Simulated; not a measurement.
Input and output of a self-consistent single point for CaZn₃Se₄ (P-43m, 8 atoms in the cell) (unnamed code).

Computed with PBE0, default PAW files made with PBE (plane waves; the unnamed code).

```
CaZn3Se4
1.0
    5.97121     0.00000     0.00000
    0.00000     5.97121     0.00000
    0.00000     0.00000     5.97121
Ca Zn Se
1 3 4
Direct
  0.00000   0.00000   0.00000
  0.00000   0.50000   0.50000
  0.50000   0.00000   0.50000
  0.50000   0.50000   0.00000
  0.73077   0.73077   0.26923
  0.73077   0.26923   0.73077
  0.26923   0.26923   0.26923
  0.26923   0.73077   0.73077
```

Reference input (self-consistent single point, DFT, HSE06, plane waves, default PAW files made with PBE): basis.ecutwfc = 30.9 Ry; kpoints.mp_grid.grid = 3 3 3; hamiltonian.xc = hse06; hamiltonian.pseudopotentials = {kind: paw} (the program's default PAW files); scf.occupations.method = fixed. This run's input differs from it in these lines:

Input for the unnamed code:
```diff
@@ -19,3 +19,3 @@
 hamiltonian:
-  xc: hse06
+  xc: pbe0
   pseudopotentials: { kind: paw }
```

The program printed (abridged):

```
   [... inner SCF lines left out ...]
SCF 1 stopped early in 3 iterations: F = -33657.559405 eV  dr2 = 8.33e-5
Functional: x = 0.75 pbe(κ = 0.804, μ = 0.2195149727645171) + 0.25 exact, c = pbe(β = 0.06672455060314922)
Exchange kernel: α = 0.2500, full range, Wigner–Seitz truncation, v(0) = 10997.9004 eV·Å³, q-mesh 3×3×3, nearest image of the exchange supercell L = 17.91 Å, …
SCF 2 stopped early in 6 iterations: F = -33665.123984 eV  dr2 = 1.26e-5
hybrid outer 1: dexx = +6.615e-2 eV, tail = 3.41e-4 eV
   [... lines left out ...]
hybrid outer 2: dexx = +5.394e-6 eV, tail = 1.81e-7 eV, Δε = 2.81e-3 eV (about 1.06e-4 eV left of the loop's levels), ΔF = 2.41e-3 eV/Å (tail 1.23e-3)
Exchange kernel: α = 0.2500, full range, Wigner–Seitz truncation, v(0) = 10997.9004 eV·Å³, q-mesh 3×3×3, nearest image of the exchange supercell L = 17.91 Å, …
SCF 4 converged in 2 iterations: F = -33665.123260 eV  dr2 = 9.92e-10
hybrid outer 3: dexx = +2.682e-9 eV, tail = 2.95e-9 eV, Δε = 8.32e-5 eV (about 2.05e-5 eV left of the loop's levels), ΔF = 4.89e-5 eV/Å (tail 1.28e-4)
hybrid SCF converged: 3 outer / 14 inner (+3 warm-up), last move |dexx| = 2.68e-9 eV, tail = 2.95e-9 eV
Stability not checked (fock_operator)
Free energy (F): -33665.123260 eV
Frozen-core exchange: fock
Internal energy: -33665.123260 eV  (E = F + TS)
E sigma→0 (E₀):  -33665.123260 eV
Fermi energy:    4.202513 eV
--- Forces (eV/Å), atoms counted from 1 ---
  atom   1  Ca    -0.00000000    -0.00000000     0.00000000
  atom   2  Zn    -0.00000000    -0.00000000     0.00000000
  atom   3  Zn    -0.00000000     0.00000000     0.00000000
  atom   4  Zn    -0.00000000    -0.00000000     0.00000000
   [... lines left out ...]
  atom   8  Se     0.01030181    -0.01030181    -0.01030181
--- Stress (GPa, compression-positive) ---
       -1.293207       0.000000       0.000000
       -0.000000      -1.293207      -0.000000
        0.000000      -0.000000      -1.293207
  P = ⅓ Tr σ = -1.2932 GPa (-12.932 kbar)
  The stress holds the Pulay correction. Without it, at fixed plane waves, as pw.x and ABINIT print it: P = -1.3523 GPa
```

The run converged, with 17 iterations in all over 4 SCF loops. Against the reference run the pressure goes from -1.15 to -1.29 GPa, the largest force goes from 0.012 to 0.018 eV/Å and the gap on the mesh goes from 2.287 to 2.919 eV.

The starting cell comes from a database of computed structures (which also holds hypothetical and non-ambient phases and stackings), without a prior relaxation at this level. Its lattice was rescaled by a random factor within 2.5 % of one. The unnamed code's pressure includes its estimate of the finite-basis (Pulay) stress.

Cost on one core of a shared machine: roughly 3 min.
